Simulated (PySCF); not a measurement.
Gas-phase reaction: H₂CSiH₂ + C → H₃SiCCH

Computed with PySCF and rigid-rotor harmonic-oscillator thermochemistry at 1 bar. † marks an energy on the PBE0/def2-TZVP geometry and frequencies; other levels use their own. CCSD(T) freezes the core. 6-31G* has spherical d functions here. Open shells (unrestricted): C (multiplicity 3, electronic degeneracy 9); the rest are closed-shell singlets. Spin-orbit splitting is ignored; it lowers the true energy and changes the entropy of C. H₂CSiH₂: computed as isolated molecules; such fragments, hydroxides, amides, oligomers or adducts are transient or little studied in the gas. CCSD(T) isn't extrapolated to the basis-set limit; its ΔH°(298 K) is -643.9 kJ in def2-SVP and -651.5 kJ in def2-TZVPP. The harmonic model lacks anharmonicity and excited electronic states, which grow with temperature; levels with a mode under 35 cm⁻¹ are left out.

| level | ΔE electronic, kJ | ΔH°(298 K), kJ | ΔS°(298 K), J/K | ΔG°(2500 K), kJ |
|---|---|---|---|---|
| BLYP/def2-TZVP† | -671 | -666 | -135 | -327 |
| CCSD(T)/def2-SVP† | -649 | -644 | -135 | -305 |
| CCSD(T)/def2-TZVPP† | -657 | -652 | -135 | -313 |
| HF/6-31G* | -518 | -511 | -137 | -166 |
| M06-2X/def2-TZVP† | -683 | -678 | -135 | -339 |
| PBE/def2-SVP | -699 | -694 | -136 | -353 |
| PBE/def2-TZVP† | -694 | -689 | -135 | -350 |
| PBE0/def2-QZVP† | -678 | -673 | -135 | -334 |
| r2SCAN/def2-TZVP† | -672 | -667 | -135 | -328 |
| LDA/def2-TZVP† | -761 | -756 | -135 | -417 |
ΔH° is lowest at LDA/def2-TZVP† and highest at HF/6-31G*. No reference value is set beside these.
